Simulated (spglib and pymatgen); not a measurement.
Space group P-1 (No. 2); a = 7.9466 Å, b = 9.6223 Å, c = 10.7067 Å, α = 68.66°, β = 70.81°, γ = 68.01°

```json
[
 {"atom": "Na", "site": "2i", "symmetry": "1", "x": "0.2701", "y": "0.4398", "z": "0.4266"},
 {"atom": "Na", "site": "2i", "symmetry": "1", "x": "0.8726", "y": "0.3682", "z": "0.1888"},
 {"atom": "Na", "site": "2i", "symmetry": "1", "x": "0.6791", "y": "0.0478", "z": "0.5856"},
 {"atom": "Na", "site": "2i", "symmetry": "1", "x": "0.4636", "y": "0.7363", "z": "0.0193"},
 {"atom": "Ge", "site": "2i", "symmetry": "1", "x": "0.1048", "y": "0.2374", "z": "0.8554"},
 {"atom": "Ge", "site": "2i", "symmetry": "1", "x": "0.0851", "y": "0.0598", "z": "0.7463"},
 {"atom": "Te", "site": "2i", "symmetry": "1", "x": "0.1895", "y": "0.5308", "z": "0.1268"},
 {"atom": "Te", "site": "2i", "symmetry": "1", "x": "0.6051", "y": "0.1562", "z": "0.2808"},
 {"atom": "Te", "site": "2i", "symmetry": "1", "x": "0.0131", "y": "0.7687", "z": "0.4795"},
 {"atom": "Te", "site": "2i", "symmetry": "1", "x": "0.3946", "y": "0.3288", "z": "0.7145"},
 {"atom": "Te", "site": "2i", "symmetry": "1", "x": "0.1942", "y": "0.0579", "z": "0.0937"}
]
```

Task: List the strongest reflections for Cu Kα radiation (λ = 1.54184 Å).

Result: Simulated powder pattern, Cu Kα, λ = 1.54184 Å (kinematic, ideal powder, no thermal factors, no anomalous dispersion; the 30 strongest lines at most, above 1 %, up to 2θ = 90°):

| 2θ (°) | I/Imax (%) | hkl |
|---|---|---|
| 10.31 | 9.6 | (010) |
| 12.32 | 16 | (100) |
| 19.27 | 11 | (1 1 -1) |
| 21.42 | 100 | (122) |
| 24.29 | 33 | (-1 0 2) |
| 24.43 | 35 | (201) |
| 24.89 | 32 | (0 -2 1) |
| 27.38 | 92 | (220) |
| 27.56 | 96 | (103) |
| 27.68 | 91 | (-1 2 1) |
| 28.54 | 8.8 | (2 1 -1) |
| 37.13 | 27 | (323) |
| 37.17 | 24 | (024) |
| 37.85 | 21 | (141) |
| 40.77 | 40 | (-3 0 1)+(0 -3 2) |
| 41.26 | 32 | (1 2 -3) |
| 41.65 | 37 | (2 -2 2) |
| 43.30 | 21 | (225) |
| 43.43 | 21 | (342) |
| 43.64 | 16 | (244) |
| 43.74 | 21 | (043) |
| 46.40 | 12 | (421) |
| 46.62 | 13 | (-2 2 3) |
| 46.96 | 9.6 | (304) |
| 47.18 | 9.4 | (2 4 -1) |
| 47.64 | 12 | (1 -4 0) |
| 49.76 | 14 | (-2 0 4) |
| 50.07 | 19 | (402) |
| 51.05 | 10 | (0 -4 2) |
| 61.02 | 8.5 | (524)+(455) |

Coordinates from mp-28107 of the Materials Project (computed, not measured). By spglib and pymatgen, symprec 0.01 Å.
